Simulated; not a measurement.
# What SiPb (model cell, started as CsCl type) distorts into, part 3 of 3

Which phase does SiPb (model cell, started as CsCl type) fall into along its unstable mode, and how much energy does it gain?

DFT LDA, scalar-relativistic, plane waves, PAW.

So far. Step 4 (The mode frozen in, largest atomic shift 0.45 Å): The run ends at a pressure of 2.07 GPa, with forces up to 0.39 eV/Å. Step 5 (Energy along the mode, all amplitudes (two of the runs …): The lowest of the steps tried is at 0.45 Å, 17.9 meV/atom below the parent; the bottom of the well need not coincide with a step.

The structure was built from a prototype and need not be the compound's stable phase.

### Step 7. The new phase in its own primitive cell (continued)

Little changed from the start: no atom moved by 0.005 Å and no cell edge by 0.1 %.

Numbers from this step:

```yaml
pressure: -0.001897 GPa
```

The largest force component left is 0.47 meV/Å and the pressure is -0.002 GPa, within the tolerances set. The cell now holds 23.69 Å³/atom.

### Step 8. Modes of the new phase, k-mesh 8×10×8

A relaxed structure may still be a saddle point, so its zone-centre modes are computed. No field response is asked, since the mesh shows no gap.

Contents of input.yaml:

```yaml
crystal:
  lattice:
    - [4.3203468254, 0.0, 5.9385e-06]
    - [0.0, 3.89251147, 0.0]
    - [-0.7391417621, 0.0, 5.6346193248]
  atoms:
    - { symbol: Pb, position: [0.2029782001, 0.0, 0.2703826426] }
    - { symbol: Pb, position: [0.7970217999, 0.0, 0.7296173574] }
    - { symbol: Si, position: [0.6800740157, 0.5, 0.1730028412] }
    - { symbol: Si, position: [0.3199259843, 0.5, 0.8269971588] }
kpoints:
  mp_grid: { grid: [8, 10, 8] }
hamiltonian:
  xc: lda
scf:
  occupations: { method: methfessel_paxton, width: 0.15 }
output:
  eigenvalues: true
phonons:
  method: dfpt
```

Run with:

```console
$ dft run input.yaml --threads 4 --pin off --max-ram 7168MiB --backend cpu --events-out ev --progress --plain --runs-dir out
```

Numbers of over 12 decimals in the logs are rounded to 6 here.

The log of the run:

```text
zone centre: on kpoints.mp_grid the ground state, and the responses unless they are solved on pairs of k-points, stand on 204 of the mesh's 640 k-points, reduced under 2 symmetry operations, with k and −k counted as one. Each operation leaves every solved displacement unchanged or reverses it
[...]
Crystal: 4 atoms, lattice volume = 94.757 Å³
Basis set: ecut = 420 eV, 1863 PW (Γ), exchange–correlation on 60×54×80 points (8 copies of the dense FFT grid, shifted against one another)
Bands: 22, of which v1, the nominal top of the filled ones, is band 18 counted from 1 (17 counted from 0)
Symmetry: 4 space group operations
k-points: 204 of 640 (irreducible under 2 space group operations, time reversal used)
[...]
SCF iter   1: F=—  HF=-24420.235827 eV  |F-HF|=—  |Δ(HF+E_count)|=         —  Δρ=5.01e-3  dr2=1.97e-2  ethr=1.77e-3  ⟨swp⟩=6.6  Hψ=23205  notcnv=0
[...]
SCF iter  10: F=-24420.228238 eV  HF=-24420.228238 eV  |F-HF|=7.28e-12  |Δ(HF+E_count)|=  7.28e-12  S|Δr|=    0.00e0  Δρ=3.15e-8  dr2=1.41e-12  ethr=1.00e-12  ⟨swp⟩=6.5  Hψ=22633  notcnv=0
SCF 1 converged in 10 iterations: F = -24420.228238 eV  dr2 = 1.41e-12
[...]
DFPT response loops at Γ: preconditioner auto → Kerker (q_TF=auto, 2.322 Å⁻¹) (partly filled bands, converged f_vac=0.000); β = 1.00, the filter's whole step (`scf.mixing.beta` (0.50) is not read by the response loops under this deck's `scf.mixing.preconditioner`; to damp them name `kerker` or `kerker_dos`, under which they read `scf.mixing.beta`, and type it under 1.00, their step now; both keys bind the ground state too); Broyden in place of MSR1
SCF converged after 10 iterations
[...]
Free energy (F): -24420.228238 eV
[...]
Internal energy: -24420.228888 eV  (E = F + TS)
E sigma→0 (E₀):  -24420.228400 eV
Entropy (-TS):   0.000650 eV (0.163 meV/atom)
Fermi energy:    9.644117 eV
[...]
--- Band table (eV; the first three rows and the last of 204) ---
  k-point 0: bands = [... 14 lower, 6.2359, 7.6996, 7.8164, 8.7088, 11.0507, 11.7351, 12.9296, 13.0971]
  k-point 1: bands = [... 14 lower, 6.4319, 7.7376, 7.7635, 8.7144, 10.8570, 11.5177, 12.8523, 13.1937]
  k-point 2: bands = [... 14 lower, 7.0122, 7.6375, 7.9429, 8.6329, 10.4081, 11.1789, 12.3870, 13.3660]
  k-point 203: bands = [... 14 lower, 4.6705, 5.0973, 5.5446, 5.9155, 10.8519, 12.1749, 13.7521, 13.9015]
--- Phonons (Γ-DFPT): 6 representative perturbations + reference, on 204 of 640 k-points (Σ response iterations 18) ---
  k mesh reduced under 2 symmetry operations, with k and −k counted as one. Each operation leaves every solved displacement unchanged or reverses it
  ASR residual: 9.010e-6 → 0.000e0 eV/Å²; symmetrization residual: 9.108e-6 eV/Å²
  ASR residual per site (eV/Å²): 8.24e-6 8.24e-6 9.01e-6 9.01e-6
  Γ frequencies (cm⁻¹): 0.00 0.00 0.00 20.41 22.24 40.28 79.65 139.64 155.76 157.27 162.12 347.16
  non-analytic LO–TO correction: not included (Born effective charges unavailable; polar crystals: no LO–TO splitting at Γ)
```

Wall time 76 s (4 threads of Arm Neoverse V1, shared host); peak memory 1.7 GiB; 4.7 min of CPU time.

This step gave:

```yaml
sum_rule_residual_before_enforcement: 9.01e-6 eV/Å²
point_group: 2/m
highest_optical_mode_at_the_zone_centre_no_lo_to_term: 347.2 cm⁻¹
lowest_optical_zone_centre_mode: 20.41 cm⁻¹
```

Patterns of degenerate modes are one choice out of their space. The modes at Γ (shares of kinetic energy by element, %):

```tsv
mode	frequency (cm⁻¹)	symmetry	Pb %	Si %
1	0.0	acoustic	88	12
2	0.0	acoustic	88	12
3	0.0	acoustic	88	12
4	20.4	Bu	12	88
5	22.2	Bg	93	7
6	40.3	Ag	77	23
7	79.7	Ag	99	1
8	139.6	Ag	24	76
9	155.8	Bu	12	88
10	157.3	Bg	7	93
11	162.1	Au	12	88
12	347.2	Ag	0	100
```

Displacements in mode 4 (20.4 cm⁻¹), the largest set to 1:
```
Pb1 -0.01  0.00 -0.14
Pb2 -0.01  0.00 -0.14
Si3  0.05  0.00  1.00
Si4  0.05  0.00  1.00
```

Displacements in mode 9 (155.8 cm⁻¹), the largest set to 1:
```
Pb1 -0.14  0.00  0.01
Pb2 -0.14  0.00  0.01
Si3  1.00  0.00 -0.05
Si4  1.00  0.00 -0.05
```

Before it was imposed, the acoustic sum rule was missed by 9.0e-6 eV/Å². Small misses are needed for a sound result but don't prove that mesh and cutoff are converged. The lowest optical mode is real, 20.4 cm⁻¹.

### Step 9. Summary of results

```json
{
 "unstable mode of the parent": "q = (0, -0.5, -0.5), 49i cm⁻¹",
 "depth at the lowest point sampled": "17.9 meV/atom",
 "largest atomic shift at that point": "0.45 Å",
 "space group reached (within 0.01 Å)": "P2/m",
 "energy gained over the parent (first relaxation, on the mesh of the frozen mode)": "92.5 meV/atom",
 "volume per atom, phase reached": "23.7 Å³",
 "lowest optical zone-centre mode, phase reached": "20.4 cm⁻¹",
 "highest optical mode at the zone centre (no LO-TO term), phase reached": "347 cm⁻¹"
}
```

**Reading.** Along this mode the structure falls into P2/m, 92.5 meV/atom below the parent. At the parent's cell the well is 17.86 meV/atom deep on the steps tried, with its lowest point at a shift of 0.45 Å. Relaxing atoms and cell changes the gain by +74.62 meV/atom against the lowest step (energies at zero smearing). Most of the total comes from this relaxation. The new phase has no imaginary mode at the zone centre of its cell; other wavevectors were not checked. Of the 3 patterns followed to their end from this parent, this one ends 96.8 meV/atom above the lowest, Pmma. Each path keeps the symmetry of its pattern, so a lower phase may lie along a pattern not tried. With no gap, or one that is small against the smearing, the frequencies hang on the k mesh and the smearing, most of all near Kohn anomalies. Spin-orbit coupling is left out, which can matter for the heavy elements here. The starting cell was built on a prototype and not taken from a measurement, so the phase need not exist.

[Logs are printed without paths, hosts, clocks, repeated set-up lines and the standing remarks that a program may print on its own settings, such as how far it seeks lower states.]

[Hosts, paths, dates, database ids (printed as entryN), source tags and the programs' standing remarks are cut or masked in the printed files.]
